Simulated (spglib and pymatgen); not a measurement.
LiF: a form to analyse

```yaml
crystal:
  lattice:
    - [3.06094, 0.00000, 0.00000]
    - [-1.53047, 2.65085, 0.00000]
    - [0.00000, 0.00000, 4.80732]
  atoms:
    - { symbol: Li, position: [0.33333, 0.66667, 0.38115] }
    - { symbol: Li, position: [0.66667, 0.33333, 0.88115] }
    - { symbol: F, position: [0.33333, 0.66667, 0.99384] }
    - { symbol: F, position: [0.66667, 0.33333, 0.49384] }
```

Give the reciprocal lattice vectors (with 2π) and the volume of the Brillouin zone.

rows in 1/Å:
```
2.0527  1.1851  0.0000
0.0000  2.3703  0.0000
0.0000  0.0000  1.3070
```

Zone volume 6.359 Å⁻³.

Reduce the Γ-centred 18×18×10 Monkhorst–Pack mesh by symmetry and time reversal: how many points are left?

222 of 3240.

The structure is the DFT-relaxed one (GGA, GGA+U or r2SCAN) of Materials Project entry mp-1185301. Worked out with spglib and pymatgen to 0.01 Å.
